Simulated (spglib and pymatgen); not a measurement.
Ti5Ga4 in P6₃/mcm

Space group P6₃/mcm (No. 193); a = b = 7.834 Å, c = 5.420 Å, α = β = 90.00°, γ = 120.00°

```csv
atom,site,symmetry,x,y,z
Ti,4d,3.2,0.3333,0.6667,0.0000
Ti,6g,m2m,0.2804,0.2804,0.7500
Ga,2b,-3.m,0.0000,0.0000,0.0000
Ga,6g,m2m,0.3803,0.3803,0.2500
```

**Question.** Generate every atomic position in the conventional cell.

**Answer.** 18 atoms, in fractional coordinates:

| atom | x | y | z |
|---|---|---|---|
| Ti | 0.3333 | 0.6667 | 0.0000 |
| Ti | 0.3333 | 0.6667 | 0.5000 |
| Ti | 0.6667 | 0.3333 | 0.0000 |
| Ti | 0.6667 | 0.3333 | 0.5000 |
| Ti | 0.0000 | 0.2804 | 0.2500 |
| Ti | 0.0000 | 0.7196 | 0.7500 |
| Ti | 0.2804 | 0.0000 | 0.2500 |
| Ti | 0.2804 | 0.2804 | 0.7500 |
| Ti | 0.7196 | 0.0000 | 0.7500 |
| Ti | 0.7196 | 0.7196 | 0.2500 |
| Ga | 0.0000 | 0.0000 | 0.0000 |
| Ga | 0.0000 | 0.0000 | 0.5000 |
| Ga | 0.0000 | 0.3803 | 0.7500 |
| Ga | 0.0000 | 0.6197 | 0.2500 |
| Ga | 0.3803 | 0.0000 | 0.7500 |
| Ga | 0.3803 | 0.3803 | 0.2500 |
| Ga | 0.6197 | 0.0000 | 0.2500 |
| Ga | 0.6197 | 0.6197 | 0.7500 |

The structure is the DFT-relaxed one (GGA, GGA+U or r2SCAN) of Materials Project entry mp-30675. Analysis: spglib and pymatgen, 0.01 Å.
